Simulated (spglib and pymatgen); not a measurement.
Zr6FeSe2 in Pnnm

Space group Pnnm (No. 58); a = 12.9308 Å, b = 16.0422 Å, c = 3.5097 Å, α = β = γ = 90.00°

| atom | site | symmetry | x | y | z |
|---|---|---|---|---|---|
| Zr | 4g | ..m | 0.3334 | 0.4874 | 0.0000 |
| Zr | 4g | ..m | 0.0911 | 0.5789 | 0.0000 |
| Zr | 4g | ..m | 0.1996 | 0.1975 | 0.5000 |
| Zr | 4g | ..m | 0.0274 | 0.1048 | 0.0000 |
| Zr | 4g | ..m | 0.6186 | 0.0792 | 0.0000 |
| Zr | 4g | ..m | 0.4137 | 0.2452 | 0.0000 |
| Fe | 4g | ..m | 0.2582 | 0.0874 | 0.0000 |
| Se | 4g | ..m | 0.8131 | 0.1520 | 0.0000 |
| Se | 4g | ..m | 0.0706 | 0.2905 | 0.0000 |

Problem. Describe the stacking of atomic layers parallel to (001) and the surface mesh of an ideal cut.

Solution. Surface mesh 12.931 Å × 16.042 Å, angle 90.0°, area 207.44 Å². The stacking repeats (up to a lateral shift) every 3.510 Å. Layers (atoms within 0.1 Å grouped), per mesh:

```csv
layer,height (Å),atoms,gap to next (Å)
1,0.00,Fe2 Se4 Zr12,1.75
2,1.75,Fe2 Se4 Zr12,1.75
```

The structure is the DFT-relaxed one (GGA, GGA+U or r2SCAN) of Materials Project entry mp-1207433. Analysis: spglib and pymatgen, 0.01 Å.
